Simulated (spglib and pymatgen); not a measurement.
A powder of NbCrF6 is tetragonal.

Simulated powder pattern, Cu Kα, λ = 1.54184 Å (kinematic, ideal powder, no thermal factors, no anomalous dispersion; the 18 strongest lines at most, above 1 %, up to 2θ = 90°):

```json
[
 {"2θ (°)": "18.46", "I/Imax (%)": "17"},
 {"2θ (°)": "20.41", "I/Imax (%)": "60"},
 {"2θ (°)": "21.79", "I/Imax (%)": "100"},
 {"2θ (°)": "30.03", "I/Imax (%)": "30"},
 {"2θ (°)": "31.01", "I/Imax (%)": "13"},
 {"2θ (°)": "36.33", "I/Imax (%)": "6.8"},
 {"2θ (°)": "41.50", "I/Imax (%)": "16"},
 {"2θ (°)": "44.43", "I/Imax (%)": "27"},
 {"2θ (°)": "47.35", "I/Imax (%)": "21"},
 {"2θ (°)": "49.36", "I/Imax (%)": "20"},
 {"2θ (°)": "50.01", "I/Imax (%)": "19"},
 {"2θ (°)": "52.70", "I/Imax (%)": "5.2"},
 {"2θ (°)": "54.56", "I/Imax (%)": "11"},
 {"2θ (°)": "62.41", "I/Imax (%)": "16"},
 {"2θ (°)": "64.65", "I/Imax (%)": "7.4"},
 {"2θ (°)": "66.95", "I/Imax (%)": "13"},
 {"2θ (°)": "68.57", "I/Imax (%)": "6.7"},
 {"2θ (°)": "79.80", "I/Imax (%)": "7.0"}
]
```

Problem. Assign Miller indices and find the cell.

Solution. Centring I, a = b = 5.767 Å, c = 8.704 Å, α = β = γ = 90.00°. Lines: 18.46° (101), 20.41° (002), 21.79° (110), 30.03° (112), 31.01° (200), 36.33° (211), 41.50° (004), 44.43° (220), 47.35° (114), 49.36° (222), 50.01° (310), 52.70° (204), 54.56° (312), 62.41° (224), 64.65° (400), 66.95° (314), 68.57° (402), 79.80° (404). The structure behind the pattern has space group I4/mmm (No. 139); the lines alone need not fix it.

Structure: Materials Project mp-28907, relaxed with DFT. Analysis: spglib and pymatgen, 0.01 Å.
